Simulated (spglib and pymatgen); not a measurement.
```cif
data_Cu4O12Se4
_chemical_formula_sum 'Cu4 Se4 O12'
_space_group_name_H-M_alt 'Pnma'
_space_group_IT_number 62
_space_group_name_Hall '-P 2ac 2n'
_cell_length_a 6.15155
_cell_length_b 7.30676
_cell_length_c 5.47678
_cell_angle_alpha 90.000
_cell_angle_beta 90.000
_cell_angle_gamma 90.000
loop_
_atom_site_label
_atom_site_type_symbol
_atom_site_symmetry_multiplicity
_atom_site_Wyckoff_symbol
_atom_site_fract_x
_atom_site_fract_y
_atom_site_fract_z
_atom_site_occupancy
Cu1 Cu 4 b 0.00000 0.00000 0.50000 1
Se1 Se 4 c 0.04562 0.25000 0.00867 1
O1 O 8 d 0.20593 0.06756 0.91521 1
O2 O 4 c 0.07134 0.25000 0.33470 1
```

### Question
Do the factor-group analysis of the Γ-point phonons.

### Answer
Point group mmm, 20 atoms in the primitive cell, 60 modes. Γ = 7Ag + 5B1g + 7B2g + 5B3g + 8Au + 10B1u + 8B2u + 10B3u. Acoustic: B1u + B2u + B3u. IR active: 9B1u + 7B2u + 9B3u. Raman active: 7Ag + 5B1g + 7B2g + 5B3g. Silent: 8Au. (Labels as in phonopy's character tables, standard setting.)

### Question
Which tensor components does the point group allow?

### Answer
- Point group = mmm
- Centre of inversion = yes
- Chiral (Sohncke) group = no
- Spontaneous polarisation = forbidden
- Dielectric tensor = 3 independent; non-zero ε11, ε22, ε33
- Piezoelectric tensor = all zero
- Elastic tensor = 9 independent; non-zero C11, C12, C13, C22, C23, C33, C44, C55, C66

(Cartesian frame: a along x, b in the xy plane; Voigt indices.)

The structure is the DFT-relaxed one (GGA, GGA+U or r2SCAN) of Materials Project entry mp-22414. By spglib and pymatgen, symprec 0.01 Å.
